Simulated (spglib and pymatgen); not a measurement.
```
Sm2Mo2C3
1.0
    5.67340    -1.72949     0.00000
    5.67340     1.72949     0.00000
   -1.61655     0.00000     5.57735
Sm Mo C
2 2 3
Cartesian
  5.59370   0.00000   4.59769
  4.13654   0.00000   0.97966
  8.61800   0.00000   3.43604
  1.11224   0.00000   2.14131
 -0.80828   0.00000   2.78868
  7.78020   0.00000   1.49256
  1.95004   0.00000   4.08480
```

Task: Give the reciprocal lattice vectors (with 2π) and the volume of the Brillouin zone.

Result: rows in 1/Å:
```
 0.5537  -1.8165   0.1605
 0.5537   1.8165   0.1605
 0.0000   0.0000   1.1266
```

Zone volume 2.266 Å⁻³.

Task: Reduce the Γ-centred 7×7×4 Monkhorst–Pack mesh by symmetry and time reversal: how many points are left?

Result: 60 of 196.

Structure: Materials Project mp-13264, relaxed with DFT. Analysis: spglib and pymatgen, 0.01 Å.
